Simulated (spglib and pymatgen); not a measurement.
## Cs₃VSe₄: a form to analyse

The cell below is in an arbitrary setting: basis, origin, orientation and order of atoms are not standard.

```yaml
crystal:
  lattice:
    - [5.62964, -2.49679, -4.20039]
    - [1.34445, -1.59105, 7.15759]
    - [-0.70996, -5.79013, -6.32959]
  atoms:
    - { symbol: Cs, position: [0.63586, 0.08554, 0.55834] }
    - { symbol: Cs, position: [0.13586, 0.58554, 0.55834] }
    - { symbol: Cs, position: [0.13586, 0.58554, 0.05834] }
    - { symbol: Se, position: [0.94294, 0.08554, 0.05834] }
    - { symbol: Se, position: [0.63586, 0.39262, 0.05834] }
    - { symbol: Se, position: [0.32878, 0.08554, 0.36542] }
    - { symbol: Se, position: [0.63586, 0.77846, 0.75126] }
    - { symbol: V, position: [0.63586, 0.08554, 0.05834] }
```

Q: Determine the space group and list the independent atoms.

A: Cubic, point group -43m, Pearson symbol cI16; the primitive cell holds 8 atoms. Sites, in one of the equivalent choices of origin:

Space group I-43m (No. 217); a = b = c = 8.6077 Å, α = β = γ = 90.00°

| atom | site | symmetry | x | y | z |
|---|---|---|---|---|---|
| Cs | 6b | -42.m | 0.0000 | 0.0000 | 0.5000 |
| V | 2a | -43m | 0.0000 | 0.0000 | 0.0000 |
| Se | 8c | .3m | 0.3465 | 0.3465 | 0.3465 |

Structure: Materials Project mp-1120763, relaxed with DFT. Analysis: spglib and pymatgen, 0.01 Å.
